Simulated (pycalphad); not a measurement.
# Phase fractions of Al-3.88Zn-0.89Sn (at.%)

All values are pycalphad results on the COST 507 light-alloy database (1999) (1 atm), not direct measurements. The database dates from 1999; later assessments differ in places, in temperatures and in the compounds included. Amounts are mole fractions of atoms.

| T (K) | liquid | fcc | bct (Sn) | hcp (Zn) |
|---|---|---|---|---|
| 925 | 1.000 | - | - | - |
| 875 | … | … | - | - |
| 825 | 0.031 | 0.969 | - | - |
| 775 | 0.016 | 0.984 | - | - |
| 725 | 0.013 | 0.987 | - | - |
| 675 | 0.011 | 0.989 | - | - |
| 625 | 0.011 | 0.989 | - | - |
| 575 | 0.010 | 0.990 | - | - |
| 525 | 0.010 | 0.990 | - | - |
| 475 | - | 0.991 | 0.009 | - |
| 425 | - | 0.986 | 0.009 | 0.005 |
| 375 | - | 0.970 | 0.009 | 0.021 |

What belongs in the gaps?


- 875, liquid: 0.141
- 875, fcc: 0.859
